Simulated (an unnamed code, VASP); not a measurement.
**ZrZnCu (ZrZnCu in the AlB2 type): VASP beside the unnamed code**

Aim: how closely do two programs agree when they are given the same cell, functional and k mesh? The cell is generated by rule, not measured, and may not be a known phase. Of the first pair: The cell is taken from a series of runs on this material, whose earlier steps may have relaxed, scaled, displaced or heated it; both programs get it as it stands.

Program: the unnamed code. Level of theory: plane waves, with VASP 6.6.1 beside it; PBEsol. Results are calculated unless marked as measured.

**1. The starting structure**

The structure is hexagonal, space group P-6m2 (No. 187). Conventional cell: a = 4.339 Å, b = 4.339 Å, c = 2.843 Å, α = 90.00°, β = 90.00°, γ = 120.00°. Nearest to Zr lie 2 Zr at 2.84 Å and 6 Zn at 2.88 Å and 6 Cu at 2.88 Å. Nearest to Zn lie 3 Cu at 2.51 Å and 2 Zn at 2.84 Å and 6 Zr at 2.88 Å. Nearest to Cu lie 3 Zn at 2.51 Å and 2 Cu at 2.84 Å and 6 Zr at 2.88 Å. Farther neighbours are not listed.

**2. The unnamed code: relaxation of cell and atoms, PBEsol, pair 1**

The unnamed code runs on its default PAW (the set named soft_2) files.

The relaxed volume is the usual yardstick between codes: in a stiff, nearly cubic crystal its relative difference is about their pressure difference at one cell divided by the bulk modulus.

The input, input.yaml:

```yaml
crystal:
  lattice:
    - [4.3392521731, 3.2912e-06, 0.0]
    - [-2.1696289368, 3.7579009697, 0.0]
    - [0.0, 0.0, 2.8425725504]
  atoms:
    - { symbol: Zr, position: [0.0, 0.0, 0.0] }
    - { symbol: Zn, position: [0.3333333333, 0.6666666667, 0.5] }
    - { symbol: Cu, position: [0.6666666667, 0.3333333333, 0.5] }
kpoints:
  mp_grid: { grid: [9, 9, 10] }
hamiltonian:
  xc: pbesol
scf:
  occupations: { method: methfessel_paxton, width: 0.2 }
output:
  forces: true
  stress: true
  eigenvalues: true
relax:
  adjacent_minimum: "off"
  f_tol: 0.001
  max_steps: 60
  cell: { stress_tol: 0.01 }
```

On the command line:

```
$ dft run input.yaml --threads 4 --pin off --max-ram 10240MiB --backend cpu --events-out ev --progress --plain --runs-dir out
```

Numbers of over 12 decimals in the logs are rounded to 6 here.

The log of the run:

```text
Engine: dft, aarch64-unknown-linux-gnu
Pseudopotentials: kind: paw
Pseudopotential: Zr, paw, valence charge 12, recommended cutoff 420 eV (normal), Zr.paw
Pseudopotential: Zn, paw, valence charge 12, recommended cutoff 420 eV (normal), Zn.paw
Pseudopotential: Cu, paw, valence charge 19, recommended cutoff 420 eV (normal), Cu.paw
Functional definition: PBEsol
  exchange = pbesol_x
  correlation = pbesol_c
Crystal: 3 atoms, lattice volume = 46.352 Å³
Basis set: ecut = 420 eV, 915 PW (Γ), exchange–correlation on 60×60×40 points (8 copies of the dense FFT grid, shifted against one another)
Bands: 26, of which v1, the nominal top of the filled ones, is band 22 counted from 1 (21 counted from 0)
Symmetry: 12 space group operations
Space group: P-6m2 (ITA 187), of the structure as read, at distance tolerance 3.6e-5 Å
k-points: 72 of 810 (time reversal used)
Non-local potential: Zr, projectors of the file, l = 0: 3, l = 1: 2, l = 2: 2, l = 3: 2
Non-local potential: Zn, projectors of the file, l = 0: 2, l = 1: 2, l = 2: 3, l = 3: 1
Non-local potential: Cu, projectors of the file, l = 0: 3, l = 1: 2, l = 2: 3, l = 3: 1
PAW form: soft (Blöchl's): semilocal exchange-correlation on the pseudo side does not see the compensation charge
PAW frozen core: Zr, regenerated for the run's functional, and the local potential with it (the file was generated under x = pbe(κ = 0.804, μ = 0.219515), c = pbe(β = 0.066725))
PAW frozen core: Zn, regenerated for the run's functional, and the local potential with it (the file was generated under x = pbe(κ = 0.804, μ = 0.219515), c = pbe(β = 0.066725))
PAW frozen core: Cu, regenerated for the run's functional, and the local potential with it (the file was generated under x = pbe(κ = 0.804, μ = 0.219515), c = pbe(β = 0.066725))
PAW one-centre angular grid: Zr, 590 points (default); XC on 64 Gauss nodes
PAW one-centre angular grid: Zn, 590 points (default); XC on 64 Gauss nodes
PAW one-centre angular grid: Cu, 590 points (default); XC on 64 Gauss nodes
Initial density: superposition of atomic densities (neutral atoms: chi_scale 0, normalization atom), corrected by the library's trained network
Initial wavefunctions: pseudopotential atomic-orbital guess
Functional: x = pbesol(κ = 0.804, μ = 0.123457), c = pbesol(β = 0.046)
SCF iter   1: F=—  HF=-13999.060853 eV  |F-HF|=—  |Δ(HF+E_count)|=         —  Δρ=1.50e-2  dr2=6.10e-2  ethr=1.77e-3  ⟨swp⟩=4.9  Hψ=6711  notcnv=0
preconditioner: auto → none  [metal: Δε(μ)=0.017 eV  Ē_g=11.312 eV  σ=0.200 eV  W_gap=0.07  n_scr=8 (ndim 8)  ℏωp=31.3 eV  f_vac=0.000  D(μ)=1.89/eV (n_scr^D=8)  sad-step TF]
SCF iter   2: F=—  HF=-13999.050918 eV  |F-HF|=—  |Δ(HF+E_count)|=   9.94e-3  S|Δr|=    0.00e0  Δρ=2.78e-3  dr2=3.47e-3  ethr=1.42e-4  ⟨swp⟩=2.0  Hψ=2831  notcnv=0
SCF iter   3: F=—  HF=-13999.049635 eV  |F-HF|=—  |Δ(HF+E_count)|=   1.28e-3  S|Δr|=    0.00e0  Δρ=1.22e-3  dr2=4.01e-4  ethr=8.06e-6  ⟨swp⟩=2.2  Hψ=2691  notcnv=0
SCF iter   4: F=—  HF=-13999.049516 eV  |F-HF|=—  |Δ(HF+E_count)|=   1.19e-4  S|Δr|=    0.00e0  Δρ=3.34e-4  dr2=3.61e-5  ethr=9.33e-7  ⟨swp⟩=2.0  Hψ=2900  notcnv=0
SCF iter   5: F=—  HF=-13999.049496 eV  |F-HF|=—  |Δ(HF+E_count)|=   2.03e-5  S|Δr|=    0.00e0  Δρ=1.25e-4  dr2=3.39e-6  ethr=8.39e-8  ⟨swp⟩=2.0  Hψ=2943  notcnv=0
SCF iter   6: F=—  HF=-13999.049497 eV  |F-HF|=—  |Δ(HF+E_count)|=   3.35e-7  S|Δr|=    0.00e0  Δρ=4.24e-5  dr2=4.02e-7  ethr=7.87e-9  ⟨swp⟩=2.1  Hψ=2432  notcnv=0
SCF iter   7: F=-13999.049497 eV  HF=-13999.049497 eV  |F-HF|=9.64e-10  |Δ(HF+E_count)|=   1.40e-7  S|Δr|=    0.00e0  Δρ=7.55e-6  dr2=1.54e-8  ethr=2.33e-10  ⟨swp⟩=4.2  Hψ=6955  notcnv=0
SCF 1 converged in 7 iterations: F = -13999.049497 eV  dr2 = 1.54e-8
  greatest PAW one-centre occupation: 1.000 electrons in one spin orbital (limit 2), on the Cu atom at site 2 (counted from 0), in its partial waves of l = 0
relax step   1: F+E_penalty+E_count = -13999.04949668 eV  Δ(F+E_penalty+E_count) = +0.000e0 eV  max|allowed force component| = 5.705e-17 eV/Å  Δτ_max = 0.0000 Å  P = -0.358 GPa  Ω = 46.352 Å³  (7 SCF iters, dr2 threshold 1.00e-7 eV, accepted)
[...]
relax step   2: F+E_penalty+E_count = -13999.05083327 eV  Δ(F+E_penalty+E_count) = -1.337e-3 eV  max|allowed force component| = 3.855e-17 eV/Å  Δτ_max = 0.0000 Å  P = +0.236 GPa  Ω = 46.070 Å³  energy of the carried Pulay correction = +1.087e-4 eV  (5 SCF iters, dr2 threshold 3.00e-7 eV, accepted)
[...]
relax step   3: F+E_penalty+E_count = -13999.05115165 eV  Δ(F+E_penalty+E_count) = -3.184e-4 eV  max|allowed force component| = 3.855e-17 eV/Å  Δτ_max = 0.0000 Å  P = +0.053 GPa  Ω = 46.088 Å³  energy of the carried Pulay correction = +9.830e-5 eV  (4 SCF iters, dr2 threshold 3.00e-7 eV, accepted)
[...]
relax step   4: F+E_penalty+E_count = -13999.05115012 eV  Δ(F+E_penalty+E_count) = +1.525e-6 eV  max|allowed force component| = 8.327e-17 eV/Å  Δτ_max = 0.0000 Å  P = -0.004 GPa  Ω = 46.116 Å³  energy of the carried Pulay correction = +8.778e-5 eV  (4 SCF iters, dr2 threshold 2.27e-8 eV, accepted)
[...]
relax step   5: F+E_penalty+E_count = -13999.05106598 eV  Δ(F+E_penalty+E_count) = +8.414e-5 eV  max|allowed force component| = 7.864e-17 eV/Å  Δτ_max = 0.0000 Å  P = -0.004 GPa  Ω = 46.116 Å³  stress off target by 8.36e-3 GPa  SCF on the basis re-selected at this cell (its energy is not comparable with the rows above)  (7 SCF iters)
basis re-selected at this cell: Δ(F+E_penalty+E_count) = +8.414e-5 eV, ΔP = -0.000 GPa vs the last step (what re-selecting the basis moved, of the pressure what is left beyond the Pulay correction that the steps carried, after the strain that the cell walked since its last selection, with what the two solves' SCF thresholds leave and, on support functions, any second-order correction that the steps lacked; it is no m [...]
SCF converged after 7 iterations
Stability not checked: this state was not tested for a lower state beside it, because cold or Methfessel-Paxton smearing, or corrected tetrahedra, fill the levels in a way that the test cannot read (fill_not_monotonic; see scf.lower_state_search)
Free energy (F): -13999.051066 eV
Harris-Foulkes:  -13999.051066 eV  (|F-HF|=3.64e-12)
Internal energy: -13999.050870 eV  (E = F + TS)
E sigma→0 (E₀):  -13999.051017 eV
Entropy (-TS):   -0.000195 eV (-0.065 meV/atom)
Fermi energy:    14.923917 eV
--- Per-component energies (eV) ---
  E_band       = -387.678127
  E_kinetic    = 767.514297
  E_local      = -6804.132938  (includes V_loc(G=0)·N_el)
  E_nonlocal   = 1077.315418
  E_hartree    = 2921.938082
  E_xc         = -388.651468
  E_vxc        = -362.750372  (∫ρ·V_xc dr)
  E_paw        = -6307.217811  (= ΣΔE_a)
  E_vpaw       = -909.500581  (= ΣTr[D̂ρ^β])
  E_aug_tail   = -0.000127  (compensation charges beyond the density's cutoff)
  E_ewald      = -5266.985601
  E_core_change = 1.169278  (= ΣΔE_core)
  E_smearing   = -0.000195  (= −TS)
  E_closure    = -0.000000  (closes the sum)
  Σ components = -13999.051066   (vs F -13999.051066, Δ=0.00e0)
--- Forces (eV/Å), atoms counted from 1 ---
  atom   1  Zr     0.00000000    -0.00000000     0.00000000
  atom   2  Zn     0.00000000    -0.00000000     0.00000000
  atom   3  Cu    -0.00000000     0.00000000     0.00000000
  max |Σ_I F_I| component: 9.71e-17 eV/Å
--- Stress (GPa, compression-positive) ---
       -0.001781       0.000000       0.000000
        0.000000      -0.001781       0.000000
        0.000000       0.000000      -0.008362
  P = ⅓ Tr σ = -0.0040 GPa (-0.040 kbar)
--- Band table (eV; the first three rows and the last of 72) ---
  k-point 0: bands = [... 18 lower, 12.1283, 13.2889, 13.2889, 13.7082, 17.6362, 19.2447, 19.2447, 20.0155]
  k-point 1: bands = [... 18 lower, 12.0139, 13.5659, 13.5659, 14.1108, 17.7445, 18.0059, 18.0059, 21.3116]
  k-point 2: bands = [... 18 lower, 11.8028, 14.2526, 14.2526, 15.1165, 16.6710, 16.6710, 18.0828, 20.7341]
  k-point 71: bands = [... 18 lower, 11.9212, 13.2528, 14.0147, 14.5712, 16.0748, 18.2472, 19.2259, 19.3842]
--- Relaxed structure (4 steps of the walk, 4 accepted, 1 SCFs on fresh bases) ---
  F+E_penalty+E_count = -13999.05106598 eV   max|allowed force component| = 7.864e-17 eV/Å   (the final SCF, on the basis selected at the relaxed cell)
  cell:  # Å, volume = 46.1158 Å³
    - [4.350150, 3.299458327686489e-6, 0.0]
    - [-2.175078, 3.767339, 0.0]
    - [0.0, 0.0, 2.813914]
  atoms:
    - { symbol: Zr, position: [0, 0, 0.0] }
    - { symbol: Zn, position: [0.333333, 0.666667, 0.5] }
    - { symbol: Cu, position: [0.666667, 0.333333, 0.5] }
```

Elapsed: 13 s, on 4 threads of Arm Neoverse V1, shared host; peak memory 0.48 GiB.

**3. VASP: relaxation of cell and atoms, PBEsol, pair 1**

The same cell, functional, mesh and smearing now go to VASP, with its own data sets.

Lines of VASP's logs that name or quote its potential files are left out.

The input, INCAR:

```
SYSTEM = ZrZnCu
PREC = Accurate
ENCUT = 600
EDIFF = 1E-07
NELM = 120
ISMEAR = 1
SIGMA = 0.2
LREAL = .FALSE.
ALGO = Normal
GGA = PS
NBANDS = 23
LASPH = .TRUE.
LORBIT = 11
LWAVE = .FALSE.
LCHARG = .FALSE.
ISIF = 3
IBRION = 2
NSW = 80
EDIFFG = -0.005
GGA_COMPAT = .FALSE.
NELMIN = 4
KPAR = 2
```

The input, POSCAR:

```
ZrZnCu
1.0
    4.3392520000      0.0000030000      0.0000000000
   -2.1696290000      3.7579010000      0.0000000000
    0.0000000000      0.0000000000      2.8425730000
Zr Zn Cu
1 1 1
Direct
    0.0000000000      0.0000000000      0.0000000000
    0.3333332890      0.6666665780      0.4999998241
    0.6666667110      0.3333334220      0.4999998241
```

The input, KPOINTS:

```
Automatic mesh
0
Gamma
9 9 10
0 0 0
```

The projector-augmented-wave data sets are Zr_sv, Zn and Cu (PBE family, release 64).

On the command line:

```
$ mpirun -np 2 vasp_std
```

The log of the run:

```text
[banner, memory and clock lines left out]
running    2 mpi-ranks, on    1 nodes
 distrk:  each k-point on    1 cores,    2 groups
 distr:  one band on    1 cores,    1 groups

 POSCAR found type information on POSCAR ZrZnCu
 POSCAR found :  3 types and       3 ions
|                                                                             |
|               ----> ADVICE to this user running VASP <----                  |
|                                                                             |
|     You enforced a specific xc type in the INCAR file but a different       |
|     [... a line on the potential file left out ...]
|     I HOPE YOU KNOW WHAT YOU ARE DOING!                                     |
|                                                                             |

 LDA part: xc-table for (Slater+PW92), standard interpolation
 POSCAR, INCAR and KPOINTS ok, starting setup
 FFT: planning ... GRIDC
 FFT: planning ... GRID_SOFT
 FFT: planning ... GRID
 WAVECAR not read
 entering main loop
       N       E                     dE             d eps       ncg     rms          rms(c)
DAV:   1     0.316999018019E+03    0.31700E+03   -0.18858E+04  3336   0.245E+03
DAV:   2     0.748878203551E+01   -0.30951E+03   -0.29932E+03  3430   0.464E+02
DAV:   3    -0.168702694167E+02   -0.24359E+02   -0.23463E+02  4127   0.145E+02
DAV:   4    -0.183275592297E+02   -0.14573E+01   -0.14514E+01  5624   0.259E+01
DAV:   5    -0.183450976822E+02   -0.17538E-01   -0.17520E-01  4188   0.263E+00    0.214E+01
DAV:   6    -0.215621667732E+02   -0.32171E+01   -0.68527E+01  3901   0.189E+02    0.141E+01
DAV:   7    -0.159012838161E+02    0.56609E+01   -0.15428E+01  3901   0.802E+01    0.514E+00
DAV:   8    -0.164250050798E+02   -0.52372E+00   -0.70505E+00  4955   0.602E+01    0.858E+00
DAV:   9    -0.156921473859E+02    0.73286E+00   -0.37645E+00  4587   0.412E+01    0.107E+00
DAV:  10    -0.156897202595E+02    0.24271E-02   -0.18695E-01  5174   0.701E+00    0.513E-01
DAV:  11    -0.156900823225E+02   -0.36206E-03   -0.12220E-02  5003   0.145E+00    0.242E-01
DAV:  12    -0.156894334710E+02    0.64885E-03   -0.21795E-03  4647   0.121E+00    0.660E-02
DAV:  13    -0.156894643834E+02   -0.30912E-04   -0.42038E-04  5063   0.256E-01    0.374E-02
DAV:  14    -0.156894439067E+02    0.20477E-04   -0.50613E-05  4998   0.149E-01    0.150E-02
DAV:  15    -0.156894400303E+02    0.38764E-05   -0.96006E-06  5196   0.518E-02    0.488E-03
DAV:  16    -0.156894399417E+02    0.88658E-07   -0.92833E-07  4179   0.130E-02
   1 F= -.15689440E+02 E0= -.15688941E+02  d E =-.156894E+02
[...]
2 F= -.15690649E+02 E0= -.15690342E+02  d E =-.120951E-02
[...]
3 F= -.15691230E+02 E0= -.15691181E+02  d E =-.178974E-02
[...]
4 F= -.15691234E+02 E0= -.15691166E+02  d E =-.179395E-02
[...]
5 F= -.15691254E+02 E0= -.15691272E+02  d E =-.196309E-04
 trial-energy change:   -0.000020  1 .order   -0.000007   -0.000310    0.000295
 step:   0.6768(harm=  0.6390)  dis= 0.00000  next Energy=   -15.691320 (dE=-0.860E-04)
 bond charge predicted
       N       E                     dE             d eps       ncg     rms          rms(c)
DAV:   1    -0.156935246712E+02   -0.22712E-02   -0.37057E-02  4145   0.327E+00    0.411E-01
DAV:   2    -0.156930635244E+02    0.46115E-03   -0.19728E-02  3960   0.325E+00    0.298E-01
DAV:   3    -0.156914847762E+02    0.15787E-02   -0.74089E-03  4666   0.217E+00    0.118E-01
DAV:   4    -0.156913419395E+02    0.14284E-03   -0.62150E-04  5320   0.488E-01    0.452E-02
DAV:   5    -0.156913284744E+02    0.13465E-04   -0.38683E-05  5005   0.784E-02    0.327E-02
DAV:   6    -0.156913221869E+02    0.62875E-05   -0.19043E-05  5719   0.549E-02    0.848E-03
DAV:   7    -0.156913218090E+02    0.37786E-06   -0.26509E-06  5635   0.122E-02    0.334E-03
DAV:   8    -0.156913216046E+02    0.20442E-06   -0.34383E-07  3640   0.882E-03    0.764E-04
DAV:   9    -0.156913215980E+02    0.66593E-08   -0.52123E-08  1833   0.317E-03
   6 F= -.15691322E+02 E0= -.15691302E+02  d E =-.877110E-04
 curvature:  -0.37 expect dE=-0.156E-06 dE for cont linesearch -0.334E-07
 trial: gam= 0.00000 g(F)=  0.111E-41 g(S)=  0.426E-06 ort =-0.511E-05 (trialstep = 0.113E+01)
 search vector abs. value=  0.426E-06
 reached required accuracy - stopping structural energy minimisation
```

Parts of OUTCAR (step 3):

```text
ion  position               nearest neighbor table
   1  0.000  0.000  0.000-   2 2.88   3 2.88   3 2.88   2 2.88   3 2.88   2 2.88   3 2.88   2 2.88
                             3 2.88   2 2.88   2 2.88   3 2.88
   2  0.333  0.667  0.500-   3 2.51   3 2.51   3 2.51   1 2.88   1 2.88   1 2.88   1 2.88   1 2.88
                             1 2.88
   3  0.667  0.333  0.500-   2 2.51   2 2.51   2 2.51   1 2.88   1 2.88   1 2.88   1 2.88   1 2.88
                             1 2.88

  LATTYP: Found a hexagonal cell.
 ALAT       =     4.3392520000
 C/A-ratio  =     0.6550836411

 Subroutine GETGRP returns: Found 12 space group operations
 (whereof 12 operations were pure point group operations)

The static configuration has the point symmetry D_3h.

 Found     72 irreducible k-points:

   k-points           NKPTS =     72   k-points in BZ     NKDIM =     72   number of bands    NBANDS=     23

   dimension x,y,z NGX =    36 NGY =   36 NGZ =   24
   dimension x,y,z NGXF=    72 NGYF=   72 NGZF=   48

   ENCUT  =  600.0 eV  44.10 Ry    6.64 a.u.   8.67  8.67  5.68*2*pi/ulx,y,z

   NELECT =      35.0000    total number of electrons

 k-points in reciprocal lattice and weights: Automatic mesh
   0.00000000  0.00000000  0.00000000       0.001
   0.11111111 -0.00000000  0.00000000       0.007
   0.22222222  0.00000000  0.00000000       0.007
   0.33333333 -0.00000000  0.00000000       0.007
   0.44444444  0.00000000  0.00000000       0.007
   0.11111111  0.11111111  0.00000000       0.007
   0.22222222  0.11111111  0.00000000       0.015
   0.33333333  0.11111111  0.00000000       0.015
   0.44444444  0.11111111  0.00000000       0.007
[...]
0.33333333  0.22222222  0.50000000       0.015
   0.33333333  0.33333333  0.50000000       0.002

 average (electrostatic) potential at core
       1 -75.8661       2 -31.8998       3 -63.9846

 E-fermi :   7.3983

 k-point     1 :       0.0000    0.0000    0.0000
  band No.  band energies     occupation
    ...
     14       4.5768      2.00000
     15       4.5768      2.00000
     16       5.7652      2.00000
     17       5.7652      2.00000
     18       6.1689      2.00000
     19      10.1029     -0.00000
     20      11.7148      0.00000
     21      11.7148      0.00000
     22      12.4571      0.00000
     23      12.4571      0.00000

 k-point     2 :       0.1111   -0.0000    0.0000
  band No.  band energies     occupation
    ...
     14       4.5761      2.00000
     15       4.5784      2.00000
     16       5.5191      2.00000
     17       5.8437      2.00000
     18       6.1879      2.00000
     19      10.6576     -0.00000
     20      11.6117      0.00000
     21      11.6991      0.00000
     22      11.7169      0.00000
     23      11.9780      0.00000

 k-point     3 :       0.2222    0.0000    0.0000
  band No.  band energies     occupation
    ...
     14       4.5742      2.00000
     15       4.5802      2.00000
     16       5.0477      2.00000
     17       6.1003      2.00000
     18       6.2080      2.00000
     19      10.3653     -0.00000
     20      10.9686     -0.00000
     21      11.3911     -0.00000
     22      11.7220      0.00000
     23      11.9943      0.00000

  Total        0.0036322      0.0036322     -0.0003136     -0.0000000      0.0000000      0.0000000
  in kB        0.1257760      0.1257760     -0.0108603     -0.0000000      0.0000000      0.0000000
  external PRESSURE =       0.0802305 kB  Pullay stress =       0.0000000 kB

  energy-cutoff  :      600.00
  volume of cell :       46.27
      direct lattice vectors                 reciprocal lattice vectors
     4.357254941  0.000003011  0.000000000     0.229502201  0.132503393  0.000000000
    -2.178630485  3.773492000  0.000000000    -0.000000183  0.265006419  0.000000000
    -0.000000000 -0.000000000  2.814035043    -0.000000000 -0.000000000  0.355361602

 POSITION                                       TOTAL-FORCE (eV/Angst)
 -----------------------------------------------------------------------------------
     -0.00000      0.00000      0.00000        -0.000000     -0.000000      0.000000
     -0.00000      2.51566      1.40702        -0.000000      0.000000      0.000000
      2.17863      1.25783      1.40702         0.000000     -0.000000      0.000000
 -----------------------------------------------------------------------------------
    total drift:                               -0.000001     -0.000004      0.000199

  FREE ENERGIE OF THE ION-ELECTRON SYSTEM (eV)
  ---------------------------------------------------
  free  energy   TOTEN  =       -15.6913215980 eV

  energy  without entropy=      -15.6912624621  energy(sigma->0) =      -15.69130189

 reached required accuracy - stopping structural energy minimisation

 total charge
# of ion       s       p       d       tot
------------------------------------------
    1        2.200   5.965   1.731   9.896
    2        0.662   0.582   9.691  10.935
    3        0.495   0.425   9.101  10.020
--------------------------------------------------
tot          3.357   6.972  20.522  30.852

[... 3 further parts left out ...]
```

CONTCAR:

```
ZrZnCu
   1.00000000000000
     4.3572549414370574    0.0000030105254850    0.0000000000000000
    -2.1786304848288172    3.7734919997943099    0.0000000000000000
    -0.0000000000000000   -0.0000000000000000    2.8140350425454854
  Zr              Zn              Cu
     1     1     1
Direct
     0.0000000000000000    0.0000000000000000    0.0000000000000000
     0.3333332890000023    0.6666665779999974    0.4999998241000014
     0.6666667109999977    0.3333334220000026    0.4999998241000014
```

(Part 1 of 2 ends here.)

[Lines on the potential files, build, host, timing and source positions are cut from VASP's logs without a mark.]

[Logs are printed without paths, hosts, clocks, repeated set-up lines and the standing remarks that a program may print on its own settings, such as how far it seeks lower states.]

[Hosts, paths, dates, database ids (printed as entryN), source tags and the programs' standing remarks are cut or masked in the printed files.]

[VASP runs that did not converge can be left out without a line of their own.]
